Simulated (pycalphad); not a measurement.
Source of the numbers: pycalphad with the COST 507 light-alloy database (1999); pressure 1 atm. No gas phase is included, though pure Zn would boil below 1450 K. These are 1990s assessments: newer ones move some temperatures and phases. Kinetics are ignored, which matters at the lower temperatures.

Problem. How does the equilibrium phase assembly of Zn-23.5Cu (at.%) change on cooling from 1450 K to 350 K?

Solution. 
```tsv
T (K)	phases above	phases below
1015.6	LIQUID	CUZN_GAMMA + LIQUID
972.3	CUZN_GAMMA + LIQUID	BCC_A2 + LIQUID
890.2	BCC_A2 + LIQUID	BCC_A2
862.0	BCC_A2	BCC_A2 + HCP_A3
832.0	BCC_A2 + HCP_A3	CUZN_GAMMA + HCP_A3
```
Changes were sought between steps of 25 K, so a narrower field can be missed.

Database names, with the compositions (at.%) that they take in these runs: CUZN_GAMMA: Zn 64-69 Cu 31-36. BCC_A2 is bcc; HCP_A3 is hcp. In Cu-Zn the hcp model also describes the ε phase near CuZn₄.
